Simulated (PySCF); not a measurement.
# Nuclear repulsion and electron count by hand

System: HCl2Ge, charge +1, singlet, geometry from GFN2-xTB (a state made from the parent by changing its charge). Level: BHANDHLYP/STO-3G in PySCF. Sums are taken with unrounded values, so a last digit can differ.

Coordinates (Å):

```
atom         x         y         z
----  --------  --------  --------
Cl1   -0.52927  -1.75354   0.00950
Ge2    0.51024   0.00349   0.01673
Cl3   -0.55166   1.74622  -0.03833
H4     2.04831   0.01249  -0.04525
```

Question: Work out the nuclear repulsion energy and the numbers of alpha and beta electrons.

Answer: In atomic units each pair adds Z_i Z_j / r_ij, with r in bohr (1 bohr = 0.529177 Å).
| pair | r (Å) | r (bohr) | Z_i Z_j | term (Eh) |
|---|---|---|---|---|
| Cl1-Ge2 | 2.0415 | 3.8579 | 544 | 141.0093 |
| Cl1-Cl3 | 3.5002 | 6.6143 | 289 | 43.6929 |
| Cl1-H4 | 3.1250 | 5.9054 | 17 | 2.8787 |
| Ge2-Cl3 | 2.0415 | 3.8579 | 544 | 141.0093 |
| Ge2-H4 | 1.5394 | 2.9090 | 32 | 11.0005 |
| Cl3-H4 | 3.1250 | 5.9054 | 17 | 2.8787 |
The sum is 342.4695 Eh; PySCF gives 342.4695 Eh. The atomic numbers add up to 67, so at charge +1 there are 66 electrons; multiplicity 1 means 0 unpaired, so 33 alpha and 33 beta.
